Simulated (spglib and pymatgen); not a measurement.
Film: Nb3Si, I-4 (No. 82), a = b = 10.3529 Å, c = 5.1662 Å, α = β = γ = 90.00°.

Substrate: AlN, P6₃mc (No. 186), a = b = 3.1286 Å, c = 5.0170 Å, α = β = 90.00°, γ = 120.00°; face (001).

Question: Find a small coincidence cell for low-index faces of Nb3Si on AlN (001), and its misfit.

Answer: Several could match; the one computed here: lattice matching after Zur and McGill, cells up to 250 Å², about 3 % in length and 1 % in angle, strain as put on the film; geometry alone, chemistry at the interface ignored.

```tsv
film face	film meshes	substrate meshes	area (Å²)	side 1 (Å)	side 2 (Å)	angle (°)	strain 1 (%)	strain 2 (%)
(001)	none	–	–	–	–	–	–	–
(100)	none	–	–	–	–	–	–	–
(110)	5	22	186.5	10.84	17.42	81.1	+1.7	-2.8
(101)	none	–	–	–	–	–	–	–
```

AlN: Structure: Materials Project mp-661, relaxed with DFT.

Structure: Materials Project mp-1205390, relaxed with DFT. (spglib and pymatgen; tolerance 0.01 Å.)
